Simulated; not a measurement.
Molecule: GdF3 (charge 0, octet). The spin state was set by rule; other spins were not relaxed. 
Coordinates optimised at B3LYP-D3(BJ)/def2-TZVP:
```
Gd
F 1 2.0309
F 1 2.0309 2 114.42
F 1 2.0309 2 114.42 3 134.81
```
Charge 0, spin multiplicity 8.

Parts of the frozen-core correlation energy in def2-SVP (hartree). Frozen orbitals: 16; correlated occupied orbitals by spin: 19 and 12; virtual: 84 and 91. UHF or UKS for open shells. No spin-orbit coupling. In def2 rows, elements after Kr have scalar-relativistic effective core potentials.

```csv
term,value
reference (HF),-1061.75989
MP2 opposite-spin,(withheld)
MP2 same-spin,(withheld)
CCSD correlation,-0.71292
(T),(withheld)
T1 diagnostic,0.018
largest doubles amplitude,0.013
<S^2> of the reference,15.761
```

Problem. Complete the blanks.

Solution. 
- MP2 opposite-spin, value: -0.45810
- MP2 same-spin, value: -0.25106
- (T), value: -0.01236
